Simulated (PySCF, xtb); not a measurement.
Zr(OH)3(NH2) (H₅NO₃Zr), SMILES [NH2][Zr]([OH])([OH])[OH], multiplicity 1.

GFN2-xTB (xtb 6.7.1) at its own geometry gives an orbital gap of 3.42 eV and a dipole moment of 0.86 D.

Geometry: B3LYP-D3(BJ)/def2-SVP. The spin state was assumed, not searched. The structure was generated by enumeration; whether it is a known compound was not checked. The def2 effective core potentials stand for the cores of Zr; spin–orbit coupling is left out. Other conformers were not sampled.

Task: What does PySCF with PBE/def2-TZVP give? (An estimate is asked for; the answer gives what the named calculation found.)

Result: gap 4.81 eV (levels -5.49 and -0.68 eV), dipole 0.44 D.
